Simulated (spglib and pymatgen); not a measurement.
Space group Fddd, origin choice 1 (No. 70); a = 8.6958 Å, b = 12.2689 Å, c = 26.0170 Å, α = β = γ = 90.00°

| atom | site | symmetry | x | y | z |
|---|---|---|---|---|---|
| Ho | 16g | ..2 | 0.0000 | 0.0000 | 0.0831 |
| Ho | 16g | ..2 | 0.0000 | 0.0000 | 0.2507 |
| Te | 16e | 2.. | 0.2496 | 0.0000 | 0.0000 |
| Te | 32h | 1 | 0.0023 | 0.2491 | 0.0825 |

Q: Do the factor-group analysis of the Γ-point phonons.

A: Point group mmm, 20 atoms in the primitive cell, 60 modes. Γ = 6Ag + 7B1g + 9B2g + 8B3g + 6Au + 7B1u + 9B2u + 8B3u. Acoustic: B1u + B2u + B3u. IR active: 6B1u + 8B2u + 7B3u. Raman active: 6Ag + 7B1g + 9B2g + 8B3g. Silent: 6Au. (Labels as in phonopy's character tables, standard setting.)

Q: Can this crystal be polar, piezoelectric or chiral, and how many independent tensor components has it?

A: 
```
Property                                                                                Value
------------------------  -------------------------------------------------------------------
Point group                                                                               mmm
Centre of inversion                                                                       yes
Chiral (Sohncke) group                                                                     no
Spontaneous polarisation                                                            forbidden
Dielectric tensor                                       3 independent; non-zero ε11, ε22, ε33
Piezoelectric tensor                                                                 all zero
Elastic tensor            9 independent; non-zero C11, C12, C13, C22, C23, C33, C44, C55, C66
```

(Cartesian frame: a along x, b in the xy plane; Voigt indices.)

Coordinates from mp-1189209 of the Materials Project (computed, not measured). (spglib and pymatgen; tolerance 0.01 Å.)
